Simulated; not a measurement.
A geometry optimisation was started from the structure below. [Ge2H5]+, multiplicity 1.

```xyz
7

Ge     1.3081    -0.1479     0.0089
Ge    -1.1497     0.1101     0.0199
H      2.3033     0.9744    -0.0427
H      2.1567    -1.4249     0.0642
H     -1.5812    -0.3393     1.3555
H     -1.3808     1.5979    -0.2412
H     -1.6564    -0.7702    -1.1646
```
Charge +1, spin multiplicity 1.

Calculation: B3LYP (VWN5)/def2-TZVP, unrestricted.

After 19 energy evaluations the energy has fallen by 2.11 kcal/mol and the intended bonds are there. The end point (C1): very flat minimum (lowest mode 14 cm⁻¹; its symmetry is not resolved).

Final geometry:
Bonds (Å): Ge1–Ge2 2.492, Ge1–H3 1.539, Ge1–H4 1.540, Ge2–H5 1.532, Ge2–H6 1.524, Ge2–H7 1.527; angles (°): Ge2–Ge1–H3 125.5, Ge2–Ge1–H4 123.8, H3–Ge1–H4 110.6, Ge1–Ge2–H5 100.2, Ge1–Ge2–H6 104.8, Ge1–Ge2–H7 103.1, H5–Ge2–H6 115.2, H5–Ge2–H7 114.2, H6–Ge2–H7 116.5.

No other multiplicity that converged ends lower. At the end point <S²> = 0.00. Bonds are judged by distance (1.2 times the sum of covalent radii, 1.32 for bridging hydrogen, 1.5 where pieces are held stiffly; atoms across a flat four-ring of two O, N, S or halogen bridges, and doubly bridged s-block atoms, are not joined).
